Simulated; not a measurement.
# Changing one interface of Al/AlN/Al, part 2 of 3

The clean Al/AlN/Al junction against two with a changed interface. Both electrodes are Al fcc(001); the barrier is AlN rock salt(001) (non-polar). In the first transport cell, after relaxation, the nearest pair of electrode and barrier is Al–N at 2.22 Å, along the normal, at the lower face and Al–N at 2.22 Å, along the normal, at the upper one. Added layers are forced onto the same net, whatever their own spacing. All share a net of side 2.878 Å, which strains the lower electrode by +0.8 % and the barrier by +0.0 %, against typed lattice constants near PBE's. The first steps treat the bulk electrodes alone.

PBE DFT, plane waves, PAW files (the session's first sound run).

So far, transmission at the Fermi level (a spin, zone mean): step 4 (the open system: T(E), inserted clean, atomic planes in the barrier 4) 0.00408; step 5 (conductance, inserted clean, atomic planes in the barrier 4) 0.00631.

## Step 6: Relaxing the interfaces, 17 atoms, inserted 1 monolayer of Hf at the left face

This step: PBE DFT, plane waves, PAW files.

System of this step: Al/1 monolayer of Hf/AlN/Al. The cell holds 17 atoms: 12 Al, 1 Hf and 4 N. Cell: a = 2.878 Å, b = 2.878 Å, c = 40.859 Å, α = 90.0°, β = 90.0°, γ = 90.0°. Vacuum lies along c.

The new interface needs a relaxation of its own, since bond lengths at the faces set the dipole and the overlap. A short slab in vacuum serves: only the barrier and the layers next to it are taken over, and later cells can add or drop layers in the barrier's middle. The dipole correction removes the field that unlike faces would set up across the vacuum.

File input.yaml:

```yaml
crystal:
  lattice:
    - [2.878, 0.0, 0.0]
    - [0.0, 2.878, 0.0]
    - [0.0, 0.0, 40.8594688781]
  atoms:
    - { symbol: Al, position: [0.5, 0.5, 0.1957930492] }
    - { symbol: Al, position: [0.0, 0.0, 0.2449729023] }
    - { symbol: Al, position: [0.5, 0.5, 0.2941527555] }
    - { symbol: Al, position: [0.0, 0.0, 0.3433326086] }
    - { symbol: Hf, position: [0.5, 0.5, 0.3976114534] }
    - { symbol: "N", position: [0.5, 0.5, 0.4590415226] }
    - { symbol: Al, position: [0.0, 0.0, 0.4590415226] }
    - { symbol: "N", position: [0.0, 0.0, 0.5088454661] }
    - { symbol: Al, position: [0.5, 0.5, 0.5088454661] }
    - { symbol: "N", position: [0.5, 0.5, 0.5586494096] }
    - { symbol: Al, position: [0.0, 0.0, 0.5586494096] }
    - { symbol: "N", position: [0.0, 0.0, 0.608453353] }
    - { symbol: Al, position: [0.5, 0.5, 0.608453353] }
    - { symbol: Al, position: [0.0, 0.0, 0.6566673914] }
    - { symbol: Al, position: [0.5, 0.5, 0.7058472445] }
    - { symbol: Al, position: [0.0, 0.0, 0.7550270977] }
    - { symbol: Al, position: [0.5, 0.5, 0.8042069508] }
kpoints:
  mp_grid: { grid: [8, 8, 1] }
scf:
  occupations: { method: fermi_dirac, width: 0.1 }
  max_iter: 150
hamiltonian:
  xc: pbe
efield:
  axis: 3
  dipole_correction: true
relax:
  f_tol: 0.04
  max_steps: 60
output:
  forces: true
```

Run with:

```console
$ dft run input.yaml --threads 4 --pin off --max-ram 10240MiB --backend cpu --events-out ev --progress --plain --runs-dir out
```

Run time: 39 s. Hardware: 4 threads of Arm Neoverse V1, shared host; peak memory 0.85 GiB.

Step by step:

```csv
step,energy less that of the first step (eV),largest force component (eV/Å)
1,0.0000,1.0466
2,-0.1847,0.7756
3,-0.2234,0.6455
4,-0.2232,0.8511
5,-0.2654,0.0861
6,-0.2682,0.0297
```

Relaxation step 4 was tried and not accepted.

Forces are held to the 8 operations that the run works with; a distortion that breaks them can't arise in this run.

The atoms that moved most (Å):

```
atom     dx     dy      dz  length
Al17  0.000  0.000   0.201   0.201
Al15  0.000  0.000   0.158   0.158
 Al7  0.000  0.000  -0.156   0.156
Al16  0.000  0.000   0.145   0.145
Al11  0.000  0.000  -0.138   0.138
 Al9  0.000  0.000  -0.135   0.135
 Al4  0.000  0.000   0.132   0.132
Al13  0.000  0.000  -0.115   0.115
```

This step gave:

```
free energy  : -23715.0398 eV
Fermi energy : 5.477 eV
```

The largest force component on a free atom ends at 0.030 eV/Å. At one or more of this run's solves the program warned of density in the dipole ramp over its bound, where dipole, forces and levels can be off.

## Step 7: The open system: T(E), inserted 1 monolayer of Hf at the left face, gap between the electrodes 12.77 Å

This step: PBE DFT, plane waves, PAW files; ballistic transmission by layer matching between semi-infinite leads.

System of this step: Al/1 monolayer of Hf/AlN/Al. The cell holds 25 atoms: 20 Al, 1 Hf and 4 N. Its edges and angles: a = 2.878 Å, b = 2.878 Å, c = 54.768 Å, α = 90.0°, β = 90.0°, γ = 90.0°. Regions: left electrode, 8 atoms (8 Al); barrier, 9 atoms (1 Hf, 4 N and 4 Al); right electrode, 8 atoms (8 Al). Vacuum lies along c.

A wide window again for the changed junction, to set beside the clean one.

File input.yaml:

```yaml
crystal:
  lattice:
    - [2.878, 0.0, 0.0]
    - [0.0, 2.878, 0.0]
    - [0.0, 0.0, 54.7684539556]
  atoms:
    - { symbol: Al, position: [0.5, 0.5, 0.1278108016] }
    - { symbol: Al, position: [0.0, 0.0, 0.1641165392] }
    - { symbol: Al, position: [0.5, 0.5, 0.2004222768] }
    - { symbol: Al, position: [0.0, 0.0, 0.2367280144] }
    - { symbol: Al, position: [0.5, 0.5, 0.273033752] }
    - { symbol: Al, position: [0.0, 0.0, 0.3093394896] }
    - { symbol: Al, position: [0.5, 0.5, 0.3456452272] }
    - { symbol: Al, position: [0.0, 0.0, 0.3834339032] }
    - { symbol: Hf, position: [0.5, 0.5, 0.4231313348] }
    - { symbol: "N", position: [0.5, 0.5, 0.4653116092] }
    - { symbol: Al, position: [0.0, 0.0, 0.4644916547] }
    - { symbol: "N", position: [0.0, 0.0, 0.5023918742] }
    - { symbol: Al, position: [0.5, 0.5, 0.5020332538] }
    - { symbol: "N", position: [0.5, 0.5, 0.5396439346] }
    - { symbol: Al, position: [0.0, 0.0, 0.5391313475] }
    - { symbol: "N", position: [0.0, 0.0, 0.5768490781] }
    - { symbol: Al, position: [0.5, 0.5, 0.5766983268] }
    - { symbol: Al, position: [0.0, 0.0, 0.6166660339] }
    - { symbol: Al, position: [0.5, 0.5, 0.6543547728] }
    - { symbol: Al, position: [0.0, 0.0, 0.6906605104] }
    - { symbol: Al, position: [0.5, 0.5, 0.726966248] }
    - { symbol: Al, position: [0.0, 0.0, 0.7632719856] }
    - { symbol: Al, position: [0.5, 0.5, 0.7995777232] }
    - { symbol: Al, position: [0.0, 0.0, 0.8358834608] }
    - { symbol: Al, position: [0.5, 0.5, 0.8721891984] }
kpoints:
  mp_grid: { grid: [10, 10, 1] }
scf:
  occupations: { method: fermi_dirac, width: 0.1 }
  max_iter: 150
hamiltonian:
  xc: pbe
output:
  transmission:
    kmesh: [12, 12]
    e_range: [-2, 3]
    de: 0.1
    leads: [[3, 4], [21, 22]]
  dos: { projected: true, e_range: [-6, 5], de: 0.05 }
  write_potential: true
  write_density: true
  volumetric_format: npy
  elf: true
```

It took 84 s on 4 threads; peak memory 1.6 GiB.

This step gave:

| Property | Result |
| --- | --- |
| free energy | -28015.0768 eV |
| Fermi energy | 6.627 eV |
| transmission at the Fermi level (a spin, zone mean) | 0.002564 |
| channels of the lower lead | 1.562 |
| channels of the upper lead | 1.674 |
| potential step in the lower lead | 53.7 meV |
| potential step in the upper lead | 37.7 meV |

One spin. Table of transmission, zone mean by energy, zero at the Fermi level:

```
energy (eV)  transmission, zone mean
      -2.00                  0.00548
      -1.90                  0.00554
      -1.70                  0.00459
      -1.60                  0.00409
      -1.50                  0.00371
      -1.30                  0.00318
      -1.20                  0.00302
      -1.10                  0.00312
      -0.90                  0.00452
      -0.80                  0.00669
      -0.60                  0.00568
      -0.50                  0.00598
      -0.40                  0.00601
      -0.20                  0.00506
      -0.10                  0.00357
       0.00                  0.00256
       0.20                  0.00249
       0.30                  0.00240
       0.40                  0.00290
       0.60                  0.00305
       0.70                  0.00314
       0.80                  0.00337
       1.00                  0.00393
       1.10                  0.00324
       1.20                  0.00321
       1.40                  0.00750
       1.50                  0.00950
       1.60                  0.00944
       1.80                   0.0126
       1.90                   0.0151
       2.00                   0.0277
       2.10                   0.0155
       2.20                   0.0180
       2.30                   0.0245
       2.50                   0.0404
       2.60                   0.0296
       2.70                   0.0313
       2.90                   0.0456
       3.00                   0.0466
```

One spin. The open channels, zone mean by energy, zero at the Fermi level:

| energy (eV) | lower lead | upper lead |
| --- | --- | --- |
| -2.00 | 1.51 | 1.51 |
| -1.80 | 1.49 | 1.51 |
| -1.50 | 1.44 | 1.44 |
| -1.30 | 1.53 | 1.53 |
| -1.00 | 1.59 | 1.59 |
| -0.80 | 1.59 | 1.59 |
| -0.60 | 1.56 | 1.56 |
| -0.30 | 1.65 | 1.65 |
| -0.10 | 1.62 | 1.62 |
| 0.00 | 1.56 | 1.67 |
| 0.10 | 1.55 | 1.55 |
| 0.40 | 1.72 | 1.72 |
| 0.60 | 1.74 | 1.72 |
| 0.90 | 1.94 | 1.94 |
| 1.10 | 1.92 | 1.87 |
| 1.30 | 1.84 | 1.84 |
| 1.60 | 1.92 | 1.92 |
| 1.80 | 1.90 | 1.90 |
| 2.00 | 1.95 | 1.95 |
| 2.30 | 2.09 | 2.09 |
| 2.50 | 2.15 | 2.15 |
| 2.80 | 2.20 | 2.09 |
| 3.00 | 2.20 | 2.20 |

Transmission over k1 and k2. At 0.0000 eV from the Fermi level; zeros and values more than six decades under the largest are shown at that floor.

log10 of the mean of each cell; the least values stand at a floor. Values, 12 rows by 12 columns:
```
-7.7 -1.8 -2.7 -2.9 -4.2 -2.6 -1.9 -2.6 -4.2 -2.9 -2.7 -1.8
-2.5 -2.7 -2.7 -3.2 -5.1 -2.3 -3.4 -2.3 -5.1 -3.2 -2.7 -2.7
-3.0 -2.9 -3.2 -3.8 -5.0 -2.6 -1.7 -2.6 -5.0 -3.8 -3.2 -2.9
-3.6 -4.2 -5.1 -5.0 -4.5 -3.3 -3.0 -3.3 -4.5 -5.0 -5.1 -4.2
-3.8 -2.6 -2.3 -2.6 -3.3 -5.0 -3.7 -5.0 -3.3 -2.6 -2.3 -2.6
-2.6 -1.9 -3.4 -1.7 -3.0 -3.7 -2.6 -3.7 -3.0 -1.7 -3.4 -1.9
-3.8 -2.6 -2.3 -2.6 -3.3 -5.0 -3.7 -5.0 -3.3 -2.6 -2.3 -2.6
-3.6 -4.2 -5.1 -5.0 -4.5 -3.3 -3.0 -3.3 -4.5 -5.0 -5.1 -4.2
-3.0 -2.9 -3.2 -3.8 -5.0 -2.6 -1.7 -2.6 -5.0 -3.8 -3.2 -2.9
-2.5 -2.7 -2.7 -3.2 -5.1 -2.3 -3.4 -2.3 -5.1 -3.2 -2.7 -2.7
-7.7 -1.8 -2.7 -2.9 -4.2 -2.6 -1.9 -2.6 -4.2 -2.9 -2.7 -1.8
-1.9 -7.7 -2.5 -3.0 -3.6 -3.8 -2.6 -3.8 -3.6 -3.0 -2.5 -7.7
```
Columns: k1 (b1) from -0.5 to 0.417; rows upwards: k2 (b2) from -0.5 to 0.417.

Open channels of the lower lead over k1 and k2. At 0.0000 eV from the Fermi level.

Values, 12 rows by 12 columns:
```
0.00 3.00 1.00 2.00 2.00 2.00 2.00 2.00 2.00 2.00 1.00 3.00
2.00 1.00 3.00 2.00 1.00 1.00 1.00 1.00 1.00 2.00 3.00 1.00
2.00 2.00 2.00 1.00 1.00 2.00 2.00 2.00 1.00 1.00 2.00 2.00
2.00 2.00 1.00 1.00 1.00 1.00 1.00 1.00 1.00 1.00 1.00 2.00
2.00 2.00 1.00 2.00 1.00 1.00 1.00 1.00 1.00 2.00 1.00 2.00
2.00 2.00 1.00 2.00 1.00 1.00 1.00 1.00 1.00 2.00 1.00 2.00
2.00 2.00 1.00 2.00 1.00 1.00 1.00 1.00 1.00 2.00 1.00 2.00
2.00 2.00 1.00 1.00 1.00 1.00 1.00 1.00 1.00 1.00 1.00 2.00
2.00 2.00 2.00 1.00 1.00 2.00 2.00 2.00 1.00 1.00 2.00 2.00
2.00 1.00 3.00 2.00 1.00 1.00 1.00 1.00 1.00 2.00 3.00 1.00
0.00 3.00 1.00 2.00 2.00 2.00 2.00 2.00 2.00 2.00 1.00 3.00
4.00 0.00 2.00 2.00 2.00 2.00 2.00 2.00 2.00 2.00 2.00 0.00
```
Columns: k1 (b1) from -0.5 to 0.417; rows upwards: k2 (b2) from -0.5 to 0.417.

Projected DOS an atom over height of the atomic layer and energy from the Fermi level. Layers: Al Al Al Al Al Al Al Al Hf AlN AlN AlN AlN Al Al Al Al Al Al Al Al; projections on atoms miss part of the total, and the computed bands can run out at the top of the range; a column is the mean of 2 neighbouring layers, the last of those left over.

Ten even steps from '0' (0.012 states/eV) to '9' (0.707 states/eV), each cell a mean:
```
43336233343
54446134445
55449035556
54449034455
65558035557
75556035556
65556036668
54445034546
65556035557
65545035557
55546034556
54447035547
64458034446
55556024556
65555125558
55555434445
44446854445
44457854444
44445944444
44445754443
33334543433
33334443333
```
Columns: height of the atomic layer (Å) from 7.99 to 47.8 (not evenly spaced); rows upwards: energy from the Fermi level (eV) from -6 to 5.

Valence density in the ca plane at fractional y = 0.500, with atoms of Al and Hf and N within 0.2 Å of it. It is the smooth field of the valence electrons, not physical close to the nuclei.

Values in e/Å³, 5 rows by 16 columns, each cell a mean:
```
 0  0  0  0  0  0  0  0  0  1  0  0  0  0  0  0
 0  0  0  0  0  0  0  0  2  9  1  2  1  0  0  2
 0  0  0  0  0  0  0  0  5 20  1  3  1  0  0  3
 0  0  0  0  0  0  0  0  1  4  0  1  0  0  0  1
 0  0  0  0  0  0  0  0  0  0  0  0  0  0  0  0
```
Columns run along c (16.0 Å, from fractional 0.26 to 0.55 of the cell), rows up along a (2.9 Å). Atoms in or near the plane, at fractional coordinates: Al at (0.27, 0.50), Al at (0.35, 0.50), Hf at (0.42, 0.50), N at (0.47, 0.50), Al at (0.50, 0.50), N at (0.54, 0.50).

Electrostatic potential energy in the ca plane at fractional y = 0.500, with atoms of Al and Hf and N within 0.2 Å of it. With pseudopotentials it is smooth inside the atoms' cores, unlike the true potential.

Ten even steps from '0' (-35 eV) to '9' (8 eV), each cell a mean:
```
99889999999998899999999987889999999988899999
87667999999876679999998743468998899765689988
75665899999756658999997400037861278656568621
66875799999668757999997201027820047568658400
75775799999657757999997300027840058567668500
86556899999865568999998521258985588755578855
98778999999987789999999866689999999877789999
99999999999999999999999988899999999999999999
```
Columns run along c (16.0 Å, from fractional 0.26 to 0.55 of the cell; values clipped at the 3rd and 97th percentile), rows up along a (2.9 Å). Atoms in or near the plane, at fractional coordinates: Al at (0.27, 0.50), Al at (0.35, 0.50), Hf at (0.42, 0.50), N at (0.47, 0.50), Al at (0.50, 0.50), N at (0.54, 0.50).

ELF in the ca plane at fractional y = 0.500, with atoms of Al and Hf and N within 0.2 Å of it. It is the smooth field of the valence electrons, not physical close to the nuclei.

Ten even steps from '0' (0.02) to '9' (0.84), each cell a mean:
```
77777766666777776667886333221234421112111244
76557765456765576555652256521478873111113789
63014653345630146543321599951698897200037988
51111653235512115432211799972783499400049943
61002653235511026433311699962695698300048965
75225764446752366544531378731589985200025899
77667766566777776666764234311256642112112467
66666666677767776667887533332112210112100122
```
Columns run along c (16.0 Å, from fractional 0.26 to 0.55 of the cell), rows up along a (2.9 Å). Atoms in or near the plane, at fractional coordinates: Al at (0.27, 0.50), Al at (0.35, 0.50), Hf at (0.42, 0.50), N at (0.47, 0.50), Al at (0.50, 0.50), N at (0.54, 0.50).

At the Fermi level the transmission is 0.0026, as a zone mean for one spin on this coarse mesh. In the worse lead the potential repeats within 54 meV, which the program flags as too much for a lead, so G carries that doubt.

## Step 8: Conductance, inserted 1 monolayer of Hf at the left face, gap between the electrodes 12.77 Å

The conductance of the changed junction, on the mesh and energies of the first conductance run.

input.yaml: that of step 7 with these lines changed.

```diff
@@ -40,10 +40,5 @@
   transmission:
-    kmesh: [12, 12]
-    e_range: [-2, 3]
-    de: 0.1
+    kmesh: [26, 26]
+    e_range: [-0.26, 0.27]
+    de: 0.0375
     leads: [[3, 4], [21, 22]]
-  dos: { projected: true, e_range: [-6, 5], de: 0.05 }
-  write_potential: true
-  write_density: true
-  volumetric_format: npy
-  elf: true
```

It took 1.9 min on 4 threads; peak memory 1.4 GiB.

This step gave:

| Property | Result |
| --- | --- |
| transmission at the Fermi level (a spin, zone mean) | 0.008513 |
| channels of the lower lead | 1.570 |
| channels of the upper lead | 1.570 |
| ballistic conductance of the lower lead | 1.49e15 S/m² |
| junction conductance | 7.38e12 S/m² |
| error estimates by source, in the log's order | 3.5, 0, 23.4, 65.2, 0.5 % |
| resistance-area product beyond the leads | 0.1348 Ω um² |

One spin. Table of transmission, zone mean by energy, zero at the Fermi level:

| energy (eV) | transmission, zone mean |
| --- | --- |
| -0.260 | 0.00396 |
| -0.223 | 0.00424 |
| -0.185 | 0.00467 |
| -0.147 | 0.00528 |
| -0.110 | 0.00594 |
| -0.072 | 0.00674 |
| -0.035 | 0.00750 |
| 0.003 | 0.00851 |
| 0.040 | 0.00847 |
| 0.077 | 0.00707 |
| 0.115 | 0.00543 |
| 0.152 | 0.00476 |
| 0.190 | 0.00389 |
| 0.228 | 0.00341 |
| 0.265 | 0.00298 |

One spin. Table of open channels, zone mean by energy, zero at the Fermi level:

```
energy (eV)  lower lead  upper lead
     -0.260        1.52        1.54
     -0.223        1.53        1.52
     -0.185        1.55        1.55
     -0.147        1.59        1.59
     -0.110        1.59        1.62
     -0.072        1.59        1.60
     -0.035        1.58        1.57
      0.003        1.57        1.57
      0.040        1.61        1.61
      0.077        1.66        1.64
      0.115        1.65        1.66
      0.152        1.70        1.69
      0.190        1.73        1.70
      0.228        1.75        1.75
      0.265        1.74        1.73
```

Transmission over k1 and k2. At 0.0025 eV from the Fermi level; zeros and values more than six decades under the largest are shown at that floor.

log10 of the mean of each cell. Values, 12 rows by 16 columns:
```
-2.1 -1.8 -2.3 -2.7 -3.0 -3.7 -2.9 -2.0 -1.7 -2.2 -3.5 -3.4 -2.9 -2.6 -2.1 -1.8
-2.1 -2.4 -2.5 -2.8 -3.1 -3.9 -1.9 -1.1 -0.9 -1.3 -2.5 -3.6 -2.9 -2.7 -2.4 -2.4
-2.9 -2.8 -2.9 -3.2 -3.8 -4.4 -3.2 -2.0 -1.6 -2.3 -4.0 -4.5 -3.6 -3.0 -2.8 -2.8
-3.4 -3.5 -3.6 -4.1 -4.8 -4.6 -3.3 -2.7 -2.5 -2.8 -3.8 -4.9 -4.6 -3.9 -3.5 -3.5
-3.6 -2.5 -1.7 -2.6 -3.0 -3.3 -3.7 -3.8 -3.7 -3.8 -3.6 -3.1 -2.9 -1.9 -1.9 -3.2
-2.7 -1.5 -0.9 -1.5 -1.9 -2.7 -3.7 -3.1 -2.8 -3.4 -3.4 -2.4 -1.7 -1.2 -0.9 -2.3
-3.0 -1.8 -1.1 -1.9 -2.2 -2.9 -3.8 -3.4 -3.1 -3.7 -3.5 -2.6 -2.1 -1.4 -1.2 -2.6
-3.7 -3.5 -2.5 -3.3 -4.0 -3.8 -3.5 -3.2 -3.1 -3.3 -3.7 -3.9 -4.1 -2.6 -2.9 -3.6
-3.2 -3.1 -3.1 -3.8 -4.2 -5.2 -3.2 -2.2 -1.9 -2.5 -3.9 -4.8 -4.0 -3.5 -3.1 -3.1
-2.6 -2.7 -2.7 -2.9 -3.5 -4.1 -2.2 -1.5 -1.3 -1.7 -2.7 -4.0 -3.2 -2.8 -2.7 -2.6
-2.0 -2.0 -2.3 -2.8 -3.0 -3.8 -2.1 -1.2 -1.0 -1.5 -2.8 -3.4 -2.9 -2.7 -2.1 -2.0
-2.2 -2.0 -2.1 -2.7 -3.1 -3.6 -3.6 -2.8 -2.5 -3.1 -3.7 -3.4 -2.9 -2.5 -2.0 -2.0
```
Columns: k1 (b1) from -0.5 to 0.462; rows upwards: k2 (b2) from -0.5 to 0.462.

G = 7.4e12 S/m² (1/G = 0.135 Ω µm²), 1.3 times the clean junction, a change inside the error estimates. The largest error estimate is 65 %, from the leads' potential steps. In the worse lead the potential repeats within 54 meV, which the program flags as too much for a lead, so G carries that doubt.

## Step 9: Relaxation, 18 atoms, inserted 2 monolayer of Ti at the left face

This step: PBE DFT, plane waves, PAW files.

System of this step: Al/2 monolayer of Ti/AlN/Al. The cell holds 18 atoms: 12 Al, 2 Ti and 4 N. Its edges and angles: a = 2.878 Å, b = 2.878 Å, c = 42.805 Å, α = 90.0°, β = 90.0°, γ = 90.0°. Vacuum lies along c.

File input.yaml:

```yaml
crystal:
  lattice:
    - [2.878, 0.0, 0.0]
    - [0.0, 2.878, 0.0]
    - [0.0, 0.0, 42.805180965]
  atoms:
    - { symbol: Al, position: [0.5, 0.5, 0.1868932643] }
    - { symbol: Al, position: [0.0, 0.0, 0.2338376443] }
    - { symbol: Al, position: [0.5, 0.5, 0.2807820242] }
    - { symbol: Al, position: [0.0, 0.0, 0.3277264041] }
    - { symbol: Ti, position: [0.5, 0.5, 0.3746720498] }
    - { symbol: Ti, position: [0.0, 0.0, 0.4284973099] }
    - { symbol: "N", position: [0.0, 0.0, 0.4836308229] }
    - { symbol: Al, position: [0.5, 0.5, 0.4836308229] }
    - { symbol: "N", position: [0.5, 0.5, 0.5311709251] }
    - { symbol: Al, position: [0.0, 0.0, 0.5311709251] }
    - { symbol: "N", position: [0.0, 0.0, 0.5787110273] }
    - { symbol: Al, position: [0.5, 0.5, 0.5787110273] }
    - { symbol: "N", position: [0.5, 0.5, 0.6262511295] }
    - { symbol: Al, position: [0.0, 0.0, 0.6262511295] }
    - { symbol: Al, position: [0.5, 0.5, 0.6722735959] }
    - { symbol: Al, position: [0.0, 0.0, 0.7192179758] }
    - { symbol: Al, position: [0.5, 0.5, 0.7661623557] }
    - { symbol: Al, position: [0.0, 0.0, 0.8131067357] }
kpoints:
  mp_grid: { grid: [8, 8, 1] }
scf:
  occupations: { method: fermi_dirac, width: 0.1 }
  max_iter: 150
hamiltonian:
  xc: pbe
efield:
  axis: 3
  dipole_correction: true
relax:
  f_tol: 0.04
  max_steps: 60
output:
  forces: true
```

Elapsed: 41 s, on 4 threads; peak memory 0.87 GiB; 2.7 min of CPU time.

The steps of the relaxation:

```csv
step,energy less that of the first step (eV),largest force component (eV/Å)
1,0.0000,1.0495
2,-0.2112,0.7278
3,-0.3339,0.3500
4,-0.3554,0.1535
5,-0.3584,0.0668
6,-0.3591,0.0410
7,-0.3593,0.0094
```

Forces are held to the 8 operations that the run works with; a distortion that breaks them can't arise in this run.

The atoms that moved most (Å):

```
atom     dx     dy      dz  length
 Ti5  0.000  0.000   0.277   0.277
 Al4  0.000  0.000   0.248   0.248
 Al8  0.000  0.000  -0.211   0.211
 Al3  0.000  0.000   0.199   0.199
Al12  0.000  0.000  -0.194   0.194
Al10  0.000  0.000  -0.192   0.192
  N9  0.000  0.000  -0.192   0.192
  N7  0.000  0.000  -0.186   0.186
```

The largest force component on a free atom ends at 0.0094 eV/Å. At one or more of this run's solves the program warned of density in the dipole ramp over its bound, where dipole, forces and levels can be off.

(Continued in part 3 of 3.)

[Logs are printed without paths, hosts, clocks, repeated set-up lines and the standing remarks that a program may print on its own settings, such as how far it seeks lower states.]

[Hosts, paths, dates, database ids (printed as entryN), source tags and the programs' standing remarks are cut or masked in the printed files.]
